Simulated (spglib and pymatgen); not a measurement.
An unreduced description of a crystal follows.

```xyz
9
Lattice="0.0000 2.5880 14.7437 4.4825 2.5880 -7.3719 2.2413 1.2940 -14.7437" Properties=species:S:1:pos:R:3 pbc="T T T"
B      2.1762     2.0265    -4.2018
Be     4.4174     3.3205   -12.1324
Be     4.4175     3.3205    -3.6431
Cs     4.4175     3.3205    -7.8877
F      4.4174     3.3205   -13.6905
F      2.1762     2.0265    -9.4569
O      3.0339     3.3205     3.1701
O      2.8680     3.2248    -4.2018
O      5.1093     4.7103    -4.2019
```

Problem. Reduce this cell to its standard setting and name the space group.

Solution. Trigonal, point group 32, Pearson symbol hR9; the primitive cell holds 9 atoms. Sites, in one of the equivalent choices of origin:

Space group R32, hexagonal axes (No. 155); a = b = 4.4825 Å, c = 22.1155 Å, α = β = 90.00°, γ = 120.00°

| atom | site | symmetry | x | y | z |
|---|---|---|---|---|---|
| Cs | 3a | 32 | 0.0000 | 0.0000 | 0.0000 |
| Be | 6c | 3. | 0.0000 | 0.0000 | 0.1919 |
| B | 3b | 32 | 0.0000 | 0.0000 | 0.5000 |
| O | 9e | .2 | 0.3087 | 0.3087 | 0.5000 |
| F | 6c | 3. | 0.0000 | 0.0000 | 0.2624 |

The structure is the DFT-relaxed one (GGA, GGA+U or r2SCAN) of Materials Project entry mp-553342. Worked out with spglib and pymatgen to 0.01 Å.
